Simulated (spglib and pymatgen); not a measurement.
```cif
data_K3S6Zr3
_chemical_formula_sum 'K3 Zr3 S6'
_space_group_name_H-M_alt 'R-3m :H'
_space_group_IT_number 166
_space_group_name_Hall '-R 3 2"'
_cell_length_a 3.74323
_cell_length_b 3.74323
_cell_length_c 22.24633
_cell_angle_alpha 90.000
_cell_angle_beta 90.000
_cell_angle_gamma 120.000
loop_
_atom_site_label
_atom_site_type_symbol
_atom_site_symmetry_multiplicity
_atom_site_Wyckoff_symbol
_atom_site_fract_x
_atom_site_fract_y
_atom_site_fract_z
_atom_site_occupancy
K1 K 3 b 0.00000 0.00000 0.50000 1
Zr1 Zr 3 a 0.00000 0.00000 0.00000 1
S1 S 6 c 0.00000 0.00000 0.26605 1
```

Decompose the zone-centre vibrations into irreducible representations and say which are IR or Raman active.

Point group -3m, 4 atoms in the primitive cell, 12 modes. Γ = A1g + Eg + 3A2u + 3Eu. Acoustic: A2u + Eu. IR active: 2A2u + 2Eu. Raman active: A1g + Eg. Silent: none. (Labels as in phonopy's character tables, standard setting.)

Can this crystal be polar, piezoelectric or chiral, and how many independent tensor components has it?


| Item | Result |
|---|---|
| Point group | -3m |
| Centre of inversion | yes |
| Chiral (Sohncke) group | no |
| Spontaneous polarisation | forbidden |
| Dielectric tensor | 2 independent; non-zero ε11, ε22, ε33 |
| Piezoelectric tensor | all zero |
| Elastic tensor | 6 independent; non-zero C11, C12, C13, C14, C22, C23, C24, C33, C44, C55, C56, C66 |

(Cartesian frame: a along x, b in the xy plane; Voigt indices.)

Coordinates from mp-1002123 of the Materials Project (computed, not measured). (spglib and pymatgen; tolerance 0.01 Å.)
